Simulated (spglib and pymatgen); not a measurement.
```cif
data_H2Pr2Se2
_chemical_formula_sum 'Pr2 H2 Se2'
_space_group_name_H-M_alt 'P63/mmc'
_space_group_IT_number 194
_space_group_name_Hall '-P 6c 2c'
_cell_length_a 4.05307
_cell_length_b 4.05307
_cell_length_c 8.04043
_cell_angle_alpha 90.000
_cell_angle_beta 90.000
_cell_angle_gamma 120.000
loop_
_atom_site_label
_atom_site_type_symbol
_atom_site_symmetry_multiplicity
_atom_site_Wyckoff_symbol
_atom_site_fract_x
_atom_site_fract_y
_atom_site_fract_z
_atom_site_occupancy
Pr1 Pr 2 c 0.33333 0.66667 0.25000 1
H1 H 2 d 0.66667 0.33333 0.25000 1
Se1 Se 2 a 0.00000 0.00000 0.00000 1
```

**Question.** List the strongest reflections for Fe Kα radiation (λ = 1.93735 Å).

**Answer.** Simulated powder pattern, Fe Kα, λ = 1.93735 Å (kinematic, ideal powder, no thermal factors, no anomalous dispersion; the 30 strongest lines at most, above 1 %, up to 2θ = 90°):

```tsv
2θ (°)	d (Å)	I/Imax (%)	hkl
27.89	4.020	7.8	(0002)
35.05	3.217	100	(1 0 -1 1)
42.98	2.644	92	(1 0 -1 2)
54.10	2.130	31	(1 0 -1 3)
57.11	2.027	44	(1 1 -2 0)
57.62	2.010	14	(0004)
64.73	1.810	4.9	(1 1 -2 2)
68.80	1.715	15	(2 0 -2 1)
74.06	1.608	19	(2 0 -2 2)
82.56	1.468	9.7	(2 0 -2 3)
82.99	1.462	9.6	(1 0 -1 5)
85.49	1.427	30	(1 1 -2 4)
```

The structure is the DFT-relaxed one (GGA, GGA+U or r2SCAN) of Materials Project entry mp-1025029. By spglib and pymatgen, symprec 0.01 Å.
